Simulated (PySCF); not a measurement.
Gas-phase reaction: SiH2F2 + SiH2F → SiH3F + SiHF2

Method: PySCF energies (xtb for GFN2) plus ideal-gas RRHO corrections (1 bar). † marks an energy on the PBE0/def2-TZVP geometry and frequencies; other levels use their own. 6-31G* has spherical d functions here. Open shells (unrestricted): SiH2F (multiplicity 2), SiHF2 (multiplicity 2); the rest are closed-shell singlets. GFN2 has no spin-polarisation term. B3LYP is the form with VWN-RPA correlation. SiH2F, SiHF2: computed as isolated molecules; such fragments, hydroxides, amides, oligomers or adducts are transient or little studied in the gas.

PBE0/def2-SVP† gives ΔH°(298 K) = 9 kJ.

What do GFN2-xTB, B3LYP/6-31G*, ωB97X-V/def2-TZVP† give?

GFN2-xTB: 19 kJ; B3LYP/6-31G*: 10 kJ; ωB97X-V/def2-TZVP†: 8 kJ. For scale, ΔH°(298 K) is 9 kJ at this level, 9 kJ at ωB97M-V/def2-TZVP†, and runs from 6 to 19 kJ over the 20 levels computed.
